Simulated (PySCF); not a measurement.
Gas-phase reaction: N2H2 + H3SiNH2 = H2SiNH + 2 NH2

Method: PySCF energies plus ideal-gas RRHO corrections (1 bar). † marks an energy on the PBE0/def2-TZVP geometry and frequencies; other levels use their own. CCSD(T) freezes the core. 6-31G* has spherical d functions here. Open shells (unrestricted): NH2 (multiplicity 2); the rest are closed-shell singlets. B3LYP is the form with VWN-RPA correlation. H3SiNH2, H2SiNH: computed as isolated molecules; such fragments, hydroxides, amides, oligomers or adducts are transient or little studied in the gas. CCSD(T) isn't extrapolated to the basis-set limit. Warning, large T1 diagnostic: H2SiNH (CCSD(T)/def2-SVP†).

B3LYP/6-31G* gives ΔH°(298 K) = 384 kJ.

Q: What do CCSD(T)/def2-SVP†, PBE/def2-TZVP†, LDA/def2-TZVP† give?

A: CCSD(T)/def2-SVP†: 391 kJ; PBE/def2-TZVP†: 385 kJ; LDA/def2-TZVP†: 471 kJ. For scale, ΔH°(298 K) is 384 kJ at this level, 395 kJ at ωB97M-V/def2-TZVP†, and runs from 257 to 471 kJ over the 20 levels computed († marks an energy on the PBE0/def2-TZVP geometry).
